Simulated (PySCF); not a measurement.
Gas-phase reaction: 3 AlF₂ + 5 H + 2 NH₂ = 2 AlF₃.NH₃ + AlH₃

Computed with PySCF and rigid-rotor harmonic-oscillator thermochemistry at 1 bar. † marks an energy on the PBE0/def2-TZVP geometry and frequencies; other levels use their own. MP2 and CCSD(T) freeze the core. 6-31G* has spherical d functions here. Open shells (unrestricted): AlF₂ (multiplicity 2), H (multiplicity 2), NH₂ (multiplicity 2); the rest are closed-shell singlets. B3LYP is the form with VWN-RPA correlation. Adducts (AlF₃.NH₃) have no counterpoise correction, and HF, PBE, BLYP, B3LYP and PBE0 lack dispersion. AlF₃.NH₃, AlH₃: computed as isolated molecules; such fragments, hydroxides, amides, oligomers or adducts are transient or little studied in the gas. MP2 isn't extrapolated to the basis-set limit; its ΔH°(298 K) is -2197.8 kJ in def2-SVP and -2200.7 kJ in def2-TZVPP. CCSD(T) isn't extrapolated to the basis-set limit; its ΔH°(298 K) is -2234.5 kJ in def2-SVP and -2238.8 kJ in def2-TZVPP. The harmonic model lacks anharmonicity and excited electronic states, which grow with temperature; levels with a mode under 35 cm⁻¹ are left out. Soft modes under 120 cm⁻¹ make the harmonic entropy rough for AlF₃.NH₃. Warning, point group unlike the PBE0 one: AlF₃.NH₃ (PBE/def2-SVP).

ΔH° and ΔS° at 298 K: B3LYP/6-31G* -2218 kJ, -858 J/K; CCSD(T)/def2-TZVPP† -2239 kJ, -850 J/K; MP2/def2-SVP† -2198 kJ, -850 J/K; PBE/def2-SVP -2201 kJ, -880 J/K.

Q: With the heat capacities included, give log10 K (1 bar) at 500, 600, 1000, 1800, 2500 K from B3LYP/6-31G*, CCSD(T)/def2-TZVPP†, MP2/def2-SVP†, PBE/def2-SVP.

A: 
| T (K) | B3LYP/6-31G* | CCSD(T)/def2-TZVPP† | MP2/def2-SVP† | PBE/def2-SVP |
|---|---|---|---|---|
| 500 | 186.5 | 189.2 | 184.9 | 183.7 |
| 600 | 147.7 | 150.0 | 146.5 | 145.2 |
| 1000 | 70.1 | 71.6 | 69.5 | 68.2 |
| 1800 | 18.5 | 19.5 | 18.3 | 17.0 |
| 2500 | 0.6 | 1.5 | 0.7 | -0.7 |
